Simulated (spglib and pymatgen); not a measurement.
An unreduced description of a crystal follows.

```
Li3Zn
1.0
    1.30080     6.18651    -4.51655
   -3.07377     5.23755     1.83379
    3.17628    -2.60736     1.79842
Li Zn
6 2
Direct
  0.24079   0.93036   0.61014
  0.74079   0.93036   0.11014
  0.99079   0.93036   0.86014
  0.24079   0.43036   0.61014
  0.74079   0.43036   0.11014
  0.49079   0.43036   0.36014
  0.49079   0.93036   0.36014
  0.99079   0.43036   0.86014
```

Q: Determine the space group and list the independent atoms.

A: Cubic, point group m-3m, Pearson symbol cF16; the primitive cell holds 4 atoms. Sites, in one of the equivalent choices of origin:

Space group Fm-3m (No. 225); a = b = c = 6.3437 Å, α = β = γ = 90.00°

```
atom  site  symmetry       x       y       z
----  ----  --------  ------  ------  ------
Li      8c      -43m  0.2500  0.2500  0.2500
Li      4b      m-3m  0.5000  0.5000  0.5000
Zn      4a      m-3m  0.0000  0.0000  0.0000
```

The structure is the DFT-relaxed one (GGA, GGA+U or r2SCAN) of Materials Project entry mp-976412. Analysis: spglib and pymatgen, 0.01 Å.
